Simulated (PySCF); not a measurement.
Gas-phase reaction: 3 CH2F + CH3C(CH3)2CH3 ⇌ 3 CHF + 5 CH3

Method: PySCF energies (xtb for GFN2) plus ideal-gas RRHO corrections (1 bar). † marks an energy on the PBE0/def2-TZVP geometry and frequencies; other levels use their own. MP2 freezes the core. 6-31G* has spherical d functions here. Open shells (unrestricted): CH2F (multiplicity 2), CH3 (multiplicity 2); the rest are closed-shell singlets. GFN2 has no spin-polarisation term. B3LYP is the form with VWN-RPA correlation. CH2F, CHF: computed as isolated molecules; such fragments, hydroxides, amides, oligomers or adducts are transient or little studied in the gas. MP2 isn't extrapolated to the basis-set limit; its ΔH°(298 K) is 1520.8 kJ in def2-SVP and 1506.9 kJ in def2-TZVPP. The harmonic model lacks anharmonicity and excited electronic states, which grow with temperature; levels with a mode under 35 cm⁻¹ are left out. Internal rotation in CH3C(CH3)2CH3 is treated as a harmonic vibration of one conformer, which makes the entropy rough.

| level | ΔE electronic, kJ | ΔH°(298 K), kJ | ΔS°(298 K), J/K | ΔG°(2000 K), kJ |
|---|---|---|---|---|
| B3LYP/6-31G* | 1514 | 1417 | 636 | 134 |
| BLYP/def2-TZVP† | 1413 | 1320 | 629 | 60 |
| GFN2-xTB | 1896 | 1805 | 617 | 572 |
| HF/def2-TZVP† | 1222 | 1129 | 629 | -131 |
| M06-2X/def2-TZVP† | 1551 | 1458 | 629 | 198 |
| MP2/def2-SVP† | 1614 | 1521 | 629 | 261 |
| PBE0/def2-SVP† | 1630 | 1537 | 629 | 277 |
| r2SCAN/def2-TZVP† | 1539 | 1446 | 629 | 186 |
ΔH° is lowest at HF/def2-TZVP† and highest at GFN2-xTB. No reference value is set beside these.
